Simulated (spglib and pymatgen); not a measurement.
Space group Pmn2₁ (No. 31); a = 7.834 Å, b = 6.844 Å, c = 6.511 Å, α = β = γ = 90.00°

```csv
atom,site,symmetry,x,y,z
Zn,2a,m..,0.0000,0.6506,0.1566
Si,2a,m..,0.0000,0.3297,0.6552
Cu,4b,1,0.2528,0.1741,0.1632
Se,2a,m..,0.5000,0.3501,0.0395
Se,2a,m..,0.0000,0.3173,0.0132
Se,4b,1,0.2401,0.1624,0.5351
```

Task: How many optical modes are there at Γ, of which symmetry, and which show in IR and Raman spectra?

Result: Point group mm2, 16 atoms in the primitive cell, 48 modes. Γ = 14A1 + 10A2 + 10B1 + 14B2. Acoustic: A1 + B1 + B2. IR active: 13A1 + 9B1 + 13B2. Raman active: 13A1 + 10A2 + 9B1 + 13B2. Silent: none. (Labels as in phonopy's character tables, standard setting.)

The structure is the DFT-relaxed one (GGA, GGA+U or r2SCAN) of Materials Project entry mp-1104843. (spglib and pymatgen; tolerance 0.01 Å.)
